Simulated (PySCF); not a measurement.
Si(H)2(OH)(OMe) (CH₆O₂Si), SMILES CO[SiH2]O. Coordinates come from a B3LYP-D3(BJ)/def2-SVP optimisation. One conformer was computed; it need not be the lowest.

Computed equilibrium geometry at B3LYP-D3(BJ)/def2-SVP (PySCF confirms it by a frequency run) as a Z-matrix (one conformer of several):
```
O
C 1 1.4068
H 2 1.1016 1 108.95
H 2 1.1059 3 107.85 1 -121.44
H 2 1.1072 3 108.01 4 -116.39
Si 1 1.6620 2 126.40 3 162.66
O 6 1.6558 1 108.61 2 -160.08
H 7 0.9646 6 116.93 1 53.70
H 6 1.4844 7 105.20 8 174.43
H 6 1.4967 9 110.56 7 -121.98
```
